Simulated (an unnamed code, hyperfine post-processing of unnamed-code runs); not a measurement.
# From spin density to shift: 7Li in Li3CoOF3

A spin-polarised calculation (DFT, PBEsol+U, plane-wave PAW, default files (PAW set soft_2), collinear spin, scalar-relativistic; the unnamed code) with all Co moments parallel (S = 1.5 each) puts a spin density ρ↑ − ρ↓ of 0.0419 e/Å³, counted along the moments, at one Li nucleus (10 Co through links of 85 to 92° (12) and 176° (4)). Take g = 2, spin-only moments and Θ = 0 K (a pure Curie law); γ/2π of 7Li is 16.5483 MHz/T.

**Task.** Find the contact field, the hyperfine constant and the contact shift at 298 K and 290 K, supposing that the crystal is a paramagnet with these local moments at both.

1. A spin density ρ_s carries a moment density μB ρ_s, and the contact field is B_c = (2μ₀/3) μB ρ_s. For 1 e/Å³ that is 7.769 T, so B_c = 0.3255 T.

2. With H = A S·I summed over the ions, A = γB_c/(2πS) = 16.5483 × 0.3255 / 1.5 = 3.59 MHz.

3. In a field B0 the paramagnet reaches only a fraction of saturation, M/M_sat = g μB (S + 1) B0 / [3 k_B (T − Θ)]. At 298 K this is 3.7568e-03 per tesla, or 1.77 % at 4.7 T.

4. The shift is that fraction of B_c over B0, so B0 drops out: δ = 0.3255 × 3.7568e-03 × 10⁶ = 1220 ppm at 298 K.

5. At 290 K it scales by (298 − Θ)/(290 − Θ) = 1.028, to 1260 ppm.

6. The sign says that the spin at the nucleus is parallel to the Co moments, as where half-filled orbitals delocalise onto the site. Over this level and the 2 others of the session's ladder with the same moment and an open gap (any hybrids aside), the field runs from 0.249 to 0.326 T. Orbital and pseudocontact parts are not included.

Measured cost of this study's runs, whether or not they are used above (unnamed code, Li3CoOF3, 16 atoms), all on 4 threads of Arm Neoverse V1, shared host:

| run | level | k-mesh | cutoff | runs | wall time |
| --- | --- | --- | --- | --- | --- |
| relaxation of atoms and fields at the nuclei | PBEsol+U, spin-polarised | 6×6×2 | 420 eV | 1 | 2.1 min |
| SCF and fields at the nuclei | PBEsol+U, spin-polarised | 7×7×2 | 420 eV | 2 | 98 s each |
| SCF and fields at the nuclei | r2SCAN+U, spin-polarised | 7×7×2 | 500 eV | 1 | 7.4 min |
| SCF and fields at the nuclei | r2SCAN, spin-polarised | 7×7×2 | 500 eV | 1 | 5.1 min |
| SCF and fields at the nuclei (altered settings) | PBEsol+U, spin-polarised | 7×7×2 | 420 eV | 1 | 3.8 min |

[Hosts, paths, dates, database ids (printed as entryN), source tags and the programs' standing remarks are cut or masked in the printed files.]
